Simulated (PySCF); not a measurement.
Gas-phase reaction: GeF4 + SF6 ⇌ GeS + 5 F2

Method: PySCF energies plus ideal-gas RRHO corrections (1 bar). † marks an energy on the PBE0/def2-TZVP geometry and frequencies; other levels use their own. MP2 and CCSD(T) freeze the core. 6-31G* has spherical d functions here. All species are closed-shell singlets. B3LYP is the form with VWN-RPA correlation. Ge: all electrons, no relativistic terms. MP2 isn't extrapolated to the basis-set limit; its ΔH°(298 K) is 2451.9 kJ in def2-SVP and 2685.7 kJ in def2-TZVPP. CCSD(T) isn't extrapolated to the basis-set limit; its ΔH°(298 K) is 2271.5 kJ in def2-SVP and 2513.9 kJ in def2-TZVPP. The harmonic model lacks anharmonicity and excited electronic states, which grow with temperature; levels with a mode under 35 cm⁻¹ are left out.

```json
[
 {"level": "B3LYP/6-31G*", "ΔE electronic, kJ": "2309", "ΔH°(298 K), kJ": "2282", "ΔS°(298 K), J/K": "647", "ΔG°(2000 K), kJ": "1042"},
 {"level": "B3LYP/def2-TZVP†", "ΔE electronic, kJ": "2451", "ΔH°(298 K), kJ": "2424", "ΔS°(298 K), J/K": "650", "ΔG°(2000 K), kJ": "1175"},
 {"level": "BLYP/def2-TZVP†", "ΔE electronic, kJ": "2285", "ΔH°(298 K), kJ": "2258", "ΔS°(298 K), J/K": "650", "ΔG°(2000 K), kJ": "1010"},
 {"level": "CCSD(T)/def2-TZVPP†", "ΔE electronic, kJ": "2541", "ΔH°(298 K), kJ": "2514", "ΔS°(298 K), J/K": "650", "ΔG°(2000 K), kJ": "1265"},
 {"level": "HF/def2-TZVP†", "ΔE electronic, kJ": "2718", "ΔH°(298 K), kJ": "2691", "ΔS°(298 K), J/K": "650", "ΔG°(2000 K), kJ": "1442"},
 {"level": "M06-2X/def2-TZVP†", "ΔE electronic, kJ": "2698", "ΔH°(298 K), kJ": "2671", "ΔS°(298 K), J/K": "650", "ΔG°(2000 K), kJ": "1422"},
 {"level": "MP2/def2-TZVPP†", "ΔE electronic, kJ": "2713", "ΔH°(298 K), kJ": "2686", "ΔS°(298 K), J/K": "650", "ΔG°(2000 K), kJ": "1437"},
 {"level": "PBE0/def2-TZVP", "ΔE electronic, kJ": "2558", "ΔH°(298 K), kJ": "2531", "ΔS°(298 K), J/K": "650", "ΔG°(2000 K), kJ": "1282"},
 {"level": "r2SCAN/def2-TZVP†", "ΔE electronic, kJ": "2601", "ΔH°(298 K), kJ": "2573", "ΔS°(298 K), J/K": "650", "ΔG°(2000 K), kJ": "1325"},
 {"level": "ωB97M-V/def2-TZVP†", "ΔE electronic, kJ": "2577", "ΔH°(298 K), kJ": "2550", "ΔS°(298 K), J/K": "650", "ΔG°(2000 K), kJ": "1301"},
 {"level": "ωB97X-V/def2-TZVP†", "ΔE electronic, kJ": "2590", "ΔH°(298 K), kJ": "2563", "ΔS°(298 K), J/K": "650", "ΔG°(2000 K), kJ": "1314"}
]
```
ΔH° is lowest at BLYP/def2-TZVP† and highest at HF/def2-TZVP†. No reference value is set beside these.
